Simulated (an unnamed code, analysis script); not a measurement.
# Fixed-spin-moment curve of MnPt

Is MnPt magnetic, nearly magnetic or plainly paramagnetic? E(M) and M(B) tell.

Main program and level: unnamed code; PBE, PAW set soft_1.

## (1) The starting structure

It takes space group P4/mmm (No. 123, tetragonal). The conventional cell has a = 2.830 Å, b = 2.830 Å, c = 3.660 Å, α = 90.00°, β = 90.00°, γ = 90.00°. Nearest to Mn lie 8 Pt at 2.71 Å and 4 Mn at 2.83 Å. Pt has 8 Mn at 2.71 Å and 4 Pt at 2.83 Å nearest. Farther neighbours are not listed.

As a file:

```cif
data_structure
_symmetry_space_group_name_H-M 'P4/mmm'
_symmetry_Int_Tables_number 123
_cell_length_a 2.8300
_cell_length_b 2.8300
_cell_length_c 3.6600
_cell_angle_alpha 90.000
_cell_angle_beta 90.000
_cell_angle_gamma 90.000
_cell_volume 29.31
loop_
_atom_site_label
_atom_site_type_symbol
_atom_site_symmetry_multiplicity
_atom_site_Wyckoff_symbol
_atom_site_fract_x
_atom_site_fract_y
_atom_site_fract_z
_atom_site_occupancy
Mn1 Mn 1 a 0.00000 0.00000 0.00000 1
Pt1 Pt 1 d 0.50000 0.50000 0.50000 1
```

## (2) Starting state

A collinear run comes first: it shows whether moments survive, and how large they are.

The input, input.yaml:

```yaml
crystal:
  lattice:
    - [2.83, 0.0, 0.0]
    - [0.0, 2.83, 0.0]
    - [0.0, 0.0, 3.66]
  atoms:
    - { symbol: Mn, position: [0.0, 0.0, 0.0], spin: 3.5 }
    - { symbol: Pt, position: [0.5, 0.5, 0.5] }
magnetization:
  spin_polarized: true
kpoints:
  mp_grid: { grid: [12, 12, 9] }
hamiltonian:
  xc: pbe
  pseudopotentials: { kind: paw, paw: { folder: soft_1 } }
scf:
  occupations: { method: fermi_dirac, width: 0.05 }
  max_iter: 120
  convergence: { dr2_threshold: 1.0e-08 }
  lower_state_search: "off"
output:
  write_density: true
  write_potential: true
  elf: true
  volumetric_format: npy
```

Command:

```bash
dft run input.yaml --threads 2 --pin off --max-ram 5120MiB --backend cpu --events-out ev --progress --plain --runs-dir out
```

Numbers of over 12 decimals in the logs are rounded to 6 here.

What it wrote:

```text
Engine: dft, aarch64-unknown-linux-gnu
Pseudopotentials: kind: paw
Pseudopotential: Mn, paw, valence charge 15, recommended cutoff 420 eV (normal), soft_1/Mn.paw
Pseudopotential: Pt, paw, valence charge 18, recommended cutoff 420 eV (normal), soft_1/Pt.paw
Functional definition: PBE
  parameter kappa = 0.804
  parameter beta = 0.066725
  exchange = pbe_x(kappa = kappa, mu = beta*pi^2/3)
  correlation = pbe_c(beta = beta)
Crystal: 2 atoms, lattice volume = 29.313 Å³
Basis set: ecut = 420 eV, 545 PW (Γ)
Bands: 23, of which v1, the nominal top of the filled ones, is band 17 counted from 1 (16 counted from 0)
Symmetry: 16 space group operations
Space group: P4/mmm (ITA 123), of the structure as read, at distance tolerance 3.1e-5 Å
Magnetic group: BNS 123.339 (UNI 999), of the structure as read, at distance tolerance 3.1e-5 Å
k-points: 140 of 1296
Non-local potential: Mn, projectors of the file, l = 0: 3, l = 1: 2, l = 2: 3, l = 3: 1
Non-local potential: Pt, projectors of the file, l = 0: 3, l = 1: 2, l = 2: 2, l = 3: 1
PAW form: soft (Blöchl's): semilocal exchange-correlation on the pseudo side does not see the compensation charge
PAW one-centre angular grid: Mn, 590 points (default); XC on 64 Gauss nodes
PAW one-centre angular grid: Pt, 590 points (default); XC on 64 Gauss nodes
Initial density: superposition of atomic densities (chi_scale 0.1, normalization cell)
Starting moments: Σ|m| = 3.5 μB on 1 of 2 sites
Initial wavefunctions: pseudopotential atomic-orbital guess
Functional: x = pbe(κ = 0.804, μ = 0.219515), c = pbe(β = 0.066725)
SCF iter   1: F=—  HF=-16425.869613 eV  |F-HF|=—  |Δ(HF+E_count)|=         —  Δρ=1.34e-1 (↑8.61e-2 ↓1.34e-1)  dr2=2.11e1  dr2_m=3.18e-1  M=2.692 μB ∫|m|=2.835 μB  β_m=0.30  ethr=3.10e-3  ⟨swp⟩=4.5  Hψ=24120  notcnv=0
preconditioner: auto → none  [metal: Δε(μ)=0.006 eV  Ē_g=8.786 eV  σ=0.050 eV  W_gap=0.03  n_scr=6 (ndim 8)  ℏωp=28.3 eV  f_vac=0.000  D(μ)=2.98/eV (n_scr^D=36)  sad-step TF]
SCF iter   2: F=—  HF=-16424.353399 eV  |F-HF|=—  |Δ(HF+E_count)|=    1.52e0  Δρ=4.94e-2 (↑3.43e-2 ↓4.94e-2)  dr2=1.35e0  dr2_m=6.26e-2  M=3.736 μB ∫|m|=3.776 μB  β_m=0.30  ethr=3.10e-3  ⟨swp⟩=3.1  Hψ=13953  notcnv=0  defer=214
SCF iter   3: F=—  HF=-16424.069880 eV  |F-HF|=—  |Δ(HF+E_count)|=   2.84e-1  Δρ=2.65e-2 (↑2.65e-2 ↓2.62e-2)  dr2=5.14e-2  dr2_m=1.63e-1  M=3.919 μB ∫|m|=3.969 μB  β_m=0.30  ethr=3.10e-3  ⟨swp⟩=2.2  Hψ=11514  notcnv=0  defer=289
SCF iter   4: F=—  HF=-16424.096760 eV  |F-HF|=—  |Δ(HF+E_count)|=   2.69e-2  Δρ=2.45e-2 (↑2.45e-2 ↓2.21e-2)  dr2=1.46e-2  dr2_m=1.37e-1  M=4.013 μB ∫|m|=4.068 μB  β_m=0.30  ethr=1.56e-4  ⟨swp⟩=2.1  Hψ=8483  notcnv=0  defer=291
Mixer restart at iter 4: flushing history
spin-set hold released at iteration 4 (the charge has settled, or the pull on large starting moments outlasts its swing): the magnetisation degrees of freedom join the quasi-Newton model from the next iteration; the mixer history was flushed
SCF iter   5: F=—  HF=-16424.119610 eV  |F-HF|=—  |Δ(HF+E_count)|=   2.28e-2  Δρ=2.03e-2 (↑1.84e-2 ↓2.03e-2)  dr2=1.45e-2  dr2_m=9.56e-2  M=4.077 μB ∫|m|=4.135 μB  β_m=0.65  ethr=4.41e-5  ⟨swp⟩=1.5  Hψ=7478  notcnv=0  defer=291
SCF iter   6: F=—  HF=-16424.272977 eV  |F-HF|=—  |Δ(HF+E_count)|=   1.53e-1  Δρ=2.82e-2 (↑2.82e-2 ↓2.52e-2)  dr2=1.09e0  dr2_m=7.53e-3  M=4.048 μB ∫|m|=4.134 μB  β_m=0.17  ethr=4.38e-5  ⟨swp⟩=2.9  Hψ=13139  notcnv=0  defer=296  recentre
SCF iter   7: F=—  HF=-16424.143754 eV  |F-HF|=—  |Δ(HF+E_count)|=   1.29e-1  Δρ=1.25e-2 (↑1.25e-2 ↓1.17e-2)  dr2=1.68e-3  dr2_m=3.81e-2  M=4.136 μB ∫|m|=4.204 μB  β_m=0.46  ethr=4.38e-5  ⟨swp⟩=2.4  Hψ=14537  notcnv=0  defer=301
SCF iter   8: F=—  HF=-16424.158050 eV  |F-HF|=—  |Δ(HF+E_count)|=   1.43e-2  Δρ=2.08e-3 (↑1.58e-3 ↓2.08e-3)  dr2=9.39e-4  dr2_m=7.97e-4  M=4.237 μB ∫|m|=4.323 μB  β_m=0.51  ethr=5.09e-6  ⟨swp⟩=2.0  Hψ=12302  notcnv=0  defer=304
SCF iter   9: F=—  HF=-16424.158309 eV  |F-HF|=—  |Δ(HF+E_count)|=   2.59e-4  Δρ=3.27e-4 (↑3.27e-4 ↓2.65e-4)  dr2=5.04e-5  dr2_m=1.30e-5  M=4.231 μB ∫|m|=4.315 μB  β_m=0.67  ethr=2.84e-6  ⟨swp⟩=1.6  Hψ=6995  notcnv=0  defer=304
SCF iter  10: F=—  HF=-16424.158334 eV  |F-HF|=—  |Δ(HF+E_count)|=   2.52e-5  Δρ=1.65e-4 (↑1.65e-4 ↓1.12e-4)  dr2=1.84e-5  dr2_m=1.67e-6  M=4.232 μB ∫|m|=4.315 μB  β_m=0.59  ethr=1.53e-7  ⟨swp⟩=2.0  Hψ=8905  notcnv=0  defer=304
SCF iter  11: F=—  HF=-16424.158336 eV  |F-HF|=—  |Δ(HF+E_count)|=   2.55e-6  Δρ=4.17e-5 (↑2.46e-5 ↓4.17e-5)  dr2=7.73e-7  dr2_m=2.06e-7  M=4.233 μB ∫|m|=4.317 μB  β_m=0.63  ethr=5.58e-8  ⟨swp⟩=2.3  Hψ=9262  notcnv=0  defer=304
SCF iter  12: F=—  HF=-16424.158341 eV  |F-HF|=—  |Δ(HF+E_count)|=   4.67e-6  Δρ=1.57e-5 (↑7.06e-6 ↓1.57e-5)  dr2=1.33e-7  dr2_m=2.16e-8  M=4.233 μB ∫|m|=4.317 μB  β_m=0.81  ethr=2.34e-9  ⟨swp⟩=2.1  Hψ=9146  notcnv=0  defer=304
iter 13 met the thresholds in force, and the SCF goes on: an eigenvalue changes by 0.28 meV, over its tolerance of 0.16 meV (output.eigenvalues, Limitations)
SCF iter  13: F=-16424.158341 eV  HF=-16424.158341 eV  |F-HF|=2.86e-9  |Δ(HF+E_count)|=   2.75e-8  Δρ=3.17e-6 (↑8.56e-7 ↓3.17e-6)  dr2=4.16e-9  dr2_m=7.82e-10  M=4.233 μB ∫|m|=4.317 μB  β_m=0.91  ethr=3.03e-11  ⟨swp⟩=4.5  Hψ=20115  notcnv=0
SCF iter  14: F=-16424.158341 eV  HF=-16424.158341 eV  |F-HF|=5.97e-10  |Δ(HF+E_count)|=  5.13e-10  Δρ=9.31e-7 (↑9.31e-7 ↓5.20e-7)  dr2=6.55e-10  dr2_m=1.87e-11  M=4.233 μB ∫|m|=4.317 μB  ethr=1.26e-11  ⟨swp⟩=1.0  Hψ=15777  notcnv=0
SCF 1 converged in 14 iterations: F = -16424.158341 eV  dr2 = 6.55e-10
  greatest PAW one-centre occupation: 1.000 electrons in one spin orbital (limit 2), on the Mn atom at site 0 (counted from 0), in its partial waves of l = 1
SCF converged after 14 iterations
an eigenvalue changed by more than its tolerance at an iteration that met the thresholds in force, so the SCF went on 1 time: the last check found none over its tolerance
Magnetization: 4.2330 μB (18.6165 up, 14.3835 down)
Absolute magnetization: 4.3176 μB (∫|ρ↑−ρ↓|, with the PAW one-centre terms)
Spin contamination: 0.0878 ħ² per cell (⟨S²⟩ above its minimum at these occupations)
Per-site moments (μB) at R_I (Å): [(3.754859, 1.118579), (0.391327, 1.118579)]
Free energy (F): -16424.158341 eV
Harris-Foulkes:  -16424.158341 eV  (|F-HF|=5.97e-10)
Internal energy: -16424.146950 eV  (E = F + TS)
E sigma→0 (E₀):  -16424.152645 eV
Entropy (-TS):   -0.011391 eV (-5.696 meV/atom)
Fermi energy:    19.362121 eV
--- Per-component energies (eV) ---
  E_band       = -371.913638
  E_kinetic    = 912.260809
  E_local      = -3532.896748  (includes V_loc(G=0)·N_el)
  E_nonlocal   = 665.603925
  E_hartree    = 1331.792408
  E_xc         = -341.027612
  E_vxc        = -410.284597  (∫ρ·V_xc dr)
  E_paw        = -10813.335282  (= ΣΔE_a)
  E_vpaw       = -670.182763  (= ΣTr[D̂ρ^β])
  E_aug_tail   = 0.001289  (compensation charges beyond the density's cutoff)
  E_ewald      = -4646.545741
  E_smearing   = -0.011391  (= −TS)
  E_closure    = 0.000000  (closes the sum)
  Σ components = -16424.158341   (vs F -16424.158341, Δ=0.00e0)
--- Band table (eV; the first three rows and the last of 280) ---
  k-point 0 ↑: bands = [... 13 lower, 16.7414, 17.3866, 18.0199, 18.9386, 19.2696, 19.2696, 22.2687, 29.6211, ... 2 higher]
  k-point 1 ↑: bands = [... 13 lower, 16.6522, 17.4276, 17.9537, 18.8895, 19.1049, 19.1049, 21.4724, 30.1680, ... 2 higher]
  k-point 2 ↑: bands = [... 13 lower, 16.4115, 17.5458, 17.7672, 18.6795, 18.6795, 18.7507, 19.8618, 31.1410, ... 2 higher]
  k-point 139 ↓: bands = [... 13 lower, 18.6732, 18.6732, 19.8914, 21.5277, 22.4840, 26.5385, 26.8739, 26.8739, ... 2 higher]
```

Run time: 9.7 s. Hardware: 2 threads of Arm Neoverse V1, shared host; peak memory 0.4 GiB; 18 s of CPU time.

Reading the cycles: dr2 is the Hartree energy of the density residual (eV), the measure of convergence; HF is the Harris–Foulkes estimate of the energy, which meets the free energy F at convergence.

Spin moment in the atom's sphere by atom:

```tsv
atom	spin moment in the atom's sphere (μB)
Mn1	3.75
Pt2	0.39
```

Tables count atoms from 1; parts of the log count from 0.

The run ends ferromagnetic, with a net moment of 4.23 μB a cell. With one Mn atom carrying the moment, parallel order of its images is forced by the cell, not found.

Spin density in the ac plane at fractional y = 0.000, with atoms of Mn within 0.2 Å of it.

Ten even steps from '_' (0.0 e/Å³) to '@' (8.4 e/Å³):
```
##**--..________________..--**
----..____________________..--
....________________________..
______________________________
______________________________
______________________________
______________________________
______________________________
______________________________
______________________________
______________________________
______________________________
______________________________
______________________________
______________________________
....________________________..
----..____________________..--
##**--..________________..--**
@@##--..________________..--##
```
Columns run along a (2.8 Å), rows up along c (3.7 Å). Atoms in or near the plane, at fractional coordinates: Mn at (0.00, 0.00).

Valence density in the ac plane at fractional y = 0.000, with atoms of Mn within 0.2 Å of it. It is the smooth field of the valence electrons, not physical close to the nuclei.

Ten steps, logarithmic in the rise over the least value, from '_' (0 e/Å³) to '@' (31 e/Å³):
```
@@@@##++--..________..--++##@@
%%##**==::..________..::==**##
++++==::..____________..::==++
--::::..________________..::::
....________________________..
______________________________
______________________________
______________....____________
____________........__________
____________........__________
______________....____________
______________________________
______________________________
....________________________..
--::::..________________..::::
++++==::..____________..::==++
%%##**==::..________..::==**##
@@@@##++--..________..--++##@@
@@@@%%++--..________..--++%%@@
```
Columns run along a (2.8 Å), rows up along c (3.7 Å). Atoms in or near the plane, at fractional coordinates: Mn at (0.00, 0.00).

ELF in the ac plane at fractional y = 0.000, with atoms of Mn within 0.2 Å of it. It is the smooth field of the valence electrons, not physical close to the nuclei.

Ten even steps from '_' (0.11) to '@' (0.81):
```
@@%%##++::____....____::++##%%
####++--..____....____..--++##
++==--::____..::::..____::--==
::::..____..::----::..____..::
________..::--------::..______
______..::::--------::::..____
____....::::::----::::::....__
____....::::::::::::::::....__
__......::::::::::::::::......
__......::::::::::::::::......
____....::::::::::::::::....__
____....::::::----::::::....__
______..::::--------::::..____
________..::--------::..______
::::..____..::----::..____..::
++==--::____..::::..____::--==
####++--..____....____..--++##
@@%%##++::____....____::++##%%
@@@@##++::____________::++##@@
```
Columns run along a (2.8 Å), rows up along c (3.7 Å). Atoms in or near the plane, at fractional coordinates: Mn at (0.00, 0.00).

## (3) The same state on a denser mesh

Levels at the Fermi energy are partly filled, so moments and energy differences can hang on the k-mesh, and the state is solved again on a denser one.

input.yaml, the sections that differ from step 2:

```yaml
crystal:
  lattice:
    - [2.83, 0.0, 0.0]
    - [0.0, 2.83, 0.0]
    - [0.0, 0.0, 3.66]
  atoms:
    - { symbol: Mn, position: [0.0, 0.0, 0.0], spin: 3.75 }
    - { symbol: Pt, position: [0.5, 0.5, 0.5] }
kpoints:
  mp_grid: { grid: [14, 14, 11] }
basis:
  ecutwfc: 420.0
checkpoint:
  read: start
  write: ck
  compress: false
  write_wavefunctions: false
  write_every: 100000
# magnetization, hamiltonian, scf: as in step 2
# output: removed
```

What it wrote:

```text
[...]
SCF converged after 8 iterations
Magnetization: 4.1683 μB (18.5842 up, 14.4158 down)
Absolute magnetization: 4.2654 μB (∫|ρ↑−ρ↓|, with the PAW one-centre terms)
[...]
Per-site moments (μB) at R_I (Å): [(3.727039, 1.118579), (0.365565, 1.118579)]
Free energy (F): -16424.158234 eV
[...]
Internal energy: -16424.147662 eV  (E = F + TS)
E sigma→0 (E₀):  -16424.152948 eV
Entropy (-TS):   -0.010572 eV (-5.286 meV/atom)
Fermi energy:    19.336544 eV
[...]
```

It took 7.3 s on 2 threads; peak memory 0.45 GiB; 14 s of CPU time.

Spin moment in the atom's sphere by atom:

```tsv
atom	spin moment in the atom's sphere (μB)
Mn1	3.73
Pt2	0.37
```

The run ends ferromagnetic, with a net moment of 4.17 μB a cell, against 4.23 μB on the first mesh.

## (4) Without spin

The state without spin is the zero of E(M).

input.yaml, the sections that differ from step 3:

```yaml
crystal:
  lattice:
    - [2.83, 0.0, 0.0]
    - [0.0, 2.83, 0.0]
    - [0.0, 0.0, 3.66]
  atoms:
    - { symbol: Mn, position: [0.0, 0.0, 0.0] }
    - { symbol: Pt, position: [0.5, 0.5, 0.5] }
scf:
  occupations: { method: fermi_dirac, width: 0.05 }
  max_iter: 120
  convergence: { dr2_threshold: 1.0e-08 }
# kpoints, hamiltonian, basis: as in step 3
# magnetization: removed
# checkpoint: removed
```

Command:

```bash
dft run input.yaml --threads 1 --pin off --max-ram 2560MiB --backend cpu --events-out ev --progress --plain --runs-dir out
```

What it wrote:

```text
[...]
Crystal: 2 atoms, lattice volume = 29.313 Å³
Basis set: ecut = 420 eV, 545 PW (Γ)
Bands: 21, of which v1, the nominal top of the filled ones, is band 17 counted from 1 (16 counted from 0)
Symmetry: 16 space group operations
[...]
k-points: 216 of 2156
[...]
SCF iter   1: F=—  HF=-16440.885811 eV  |F-HF|=—  |Δ(HF+E_count)|=         —  Δρ=7.39e-1  dr2=2.29e2  ethr=3.10e-3  ⟨swp⟩=4.3  Hψ=17013  notcnv=0
[...]
SCF iter  11: F=-16423.242456 eV  HF=-16423.242456 eV  |F-HF|=6.18e-11  |Δ(HF+E_count)|=  8.99e-10  Δρ=9.82e-7  dr2=1.07e-10  ethr=3.03e-11  ⟨swp⟩=2.0  Hψ=8946  notcnv=0
SCF 1 converged in 11 iterations: F = -16423.242456 eV  dr2 = 1.07e-10
[...]
SCF converged after 11 iterations
Free energy (F): -16423.242456 eV
[...]
Internal energy: -16423.200590 eV  (E = F + TS)
E sigma→0 (E₀):  -16423.221523 eV
Entropy (-TS):   -0.041866 eV (-20.933 meV/atom)
Fermi energy:    19.181486 eV
[...]
```

Wall time 8.1 s (1 thread); peak memory 0.37 GiB.

The free collinear run lies 916 meV below it.

## (5) Without spin, levels printed

input.yaml, as its differences from that of step 4:

```diff
@@ -19 +19,3 @@
   ecutwfc: 420.0
+output:
+  eigenvalues: true
```

What it wrote:

```text
[...]
Crystal: 2 atoms, lattice volume = 29.313 Å³
Basis set: ecut = 420 eV, 545 PW (Γ)
Bands: 21, of which v1, the nominal top of the filled ones, is band 17 counted from 1 (16 counted from 0)
Symmetry: 16 space group operations
[...]
k-points: 216 of 2156
[...]
Fermi energy:    19.181486 eV
[...]
--- Band table (eV; the first three rows and the last of 216) ---
  k-point 0: bands = [... 13 lower, 17.5915, 18.0177, 19.1228, 19.8808, 20.1411, 20.1411, 22.4290, 30.0364]
  k-point 1: bands = [... 13 lower, 17.6103, 17.9648, 19.0733, 19.8560, 20.0382, 20.0382, 21.8972, 30.2735]
  k-point 2: bands = [... 13 lower, 17.6629, 17.8206, 18.9103, 19.7676, 19.7676, 19.7875, 20.7209, 30.9465]
  k-point 215: bands = [... 13 lower, 17.2938, 17.5780, 19.1269, 19.2432, 20.1293, 26.0664, 26.0664, 26.1556]
[key lines of the parts left out:]
SCF converged after 11 iterations
Free energy (F): -16423.242456 eV
```

Run time: 9.8 s. Hardware: 1 thread; peak memory 0.37 GiB.

## (6) Total moment fixed at 0.556 μB

Two Fermi levels, one a spin, hold the total moment exactly, which reaches states that a free run would leave.

input.yaml, the sections that differ from step 5:

```yaml
crystal:
  lattice:
    - [2.83, 0.0, 0.0]
    - [0.0, 2.83, 0.0]
    - [0.0, 0.0, 3.66]
  atoms:
    - { symbol: Mn, position: [0.0, 0.0, 0.0], spin: 0.556 }
    - { symbol: Pt, position: [0.5, 0.5, 0.5] }
magnetization:
  spin_polarized: true
  initial_magnetization: 0.556
  spin_locking: { lock_magnetization: hard }
scf:
  occupations: { method: fermi_dirac, width: 0.05 }
  max_iter: 120
  convergence: { dr2_threshold: 1.0e-08 }
  lower_state_search: "off"
# kpoints, hamiltonian, basis: as in step 5
# output: removed
```

What it wrote:

```text
[...]
Crystal: 2 atoms, lattice volume = 29.313 Å³
Basis set: ecut = 420 eV, 545 PW (Γ)
Bands: 21, of which v1, the nominal top of the filled ones, is band 17 counted from 1 (16 counted from 0)
Symmetry: 16 space group operations
[...]
k-points: 216 of 2156
[...]
Starting moments: Σ|m| = 0.556 μB on 1 of 2 sites
[...]
SCF iter   1: F=—  HF=-16426.228332 eV  |F-HF|=—  |Δ(HF+E_count)|=         —  Δρ=1.48e-1 (↑1.48e-1 ↓1.46e-1)  dr2=4.01e1  dr2_m=6.51e-3  M=0.556 μB ∫|m|=0.577 μB  β_m=0.30  ethr=3.10e-3  ⟨swp⟩=4.1  Hψ=33851  notcnv=0
[...]
SCF iter  17: F=-16423.338233 eV  HF=-16423.338233 eV  |F-HF|=7.87e-9  |Δ(HF+E_count)|=   8.31e-9  Δρ=3.15e-6 (↑3.15e-6 ↓1.57e-6)  dr2=8.57e-9  dr2_m=3.00e-10  M=0.556 μB ∫|m|=1.004 μB  ethr=1.84e-11  ⟨swp⟩=1.0  Hψ=26972  notcnv=0
SCF 1 converged in 17 iterations: F = -16423.338233 eV  dr2 = 8.57e-9
[...]
SCF converged after 17 iterations
Stability checked in part: among states of this total moment the steps that led to this state did not find it unstable. No probe was made; neither looks for a lower state of another moment (fixed_total_moment; see scf.lower_state_search)
Magnetization: 0.5560 μB (16.7780 up, 16.2220 down)
Absolute magnetization: 1.0439 μB (∫|ρ↑−ρ↓|, with the PAW one-centre terms)
[...]
Per-site moments (μB) at R_I (Å): [(0.724283, 1.118579), (-0.163214, 1.118579)]
Free energy (F): -16423.338233 eV
[...]
Internal energy: -16423.307679 eV  (E = F + TS)
E sigma→0 (E₀):  -16423.322956 eV
Entropy (-TS):   -0.030553 eV (-15.277 meV/atom)
Fermi energy:    19.255514 (↑ 19.051860, ↓ 19.459169) eV
[...]
```

Elapsed: 23 s, on 1 thread; peak memory 0.43 GiB.

The energy is -95.8 meV from the state without spin, and the largest site carries 0.724 μB, while atom no. 2 (Pt) stands against the total with -0.16 μB.

(Continued in part 2 of 2.)

[Logs and program files are shortened in this print: banners, set-up blocks, solver, clock and traceback lines can be left out without a mark of their own.]

[Logs are printed without paths, hosts, clocks, repeated set-up lines and the standing remarks that a program may print on its own settings, such as how far it seeks lower states.]

[Hosts, paths, dates, database ids (printed as entryN), source tags and the programs' standing remarks are cut or masked in the printed files.]
